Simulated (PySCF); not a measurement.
PySCF input (BP86/6-31G* (5d)):

```python
from pyscf import gto, dft

mol = gto.M(
    atom='''
    O     0.09041697    1.37791382   -0.18779456
    C    -0.00982598   -0.13004891    0.40195624
    H     0.91810424    1.83476373    0.04877502
    H    -0.00181154    0.04836753    1.47563666
    C    -1.32283362   -0.63858445   -0.10532915
    C     1.22945583   -0.80489250   -0.09674474
    H    -1.33371987   -0.70917591   -1.19240562
    H     1.23837083   -0.87677422   -1.18375461
    H    -2.16546243   -0.03824823    0.24093732
    H     2.14052577   -0.31882789    0.25542016
    H    -1.46007508   -1.64261112    0.30298611
    H     1.23250793   -1.81806075    0.31204239
    H    -0.67255296    1.93841150    0.04342497
    ''',
    basis='6-31g*',
    charge=1,
    spin=0,
    verbose=4,
)

mf = dft.RKS(mol, xc='bp86')
mf.grids.level = 3
mf.conv_tol = 1e-9
mf.max_cycle = 100
mf.max_memory = 1500
mf.kernel()
if not mf.converged:
    mf = mf.newton()
    mf.kernel(mf.make_rdm1())
mf.dip_moment()
```

Task: What final total energy does it give?

Result: -194.65716 Eh.
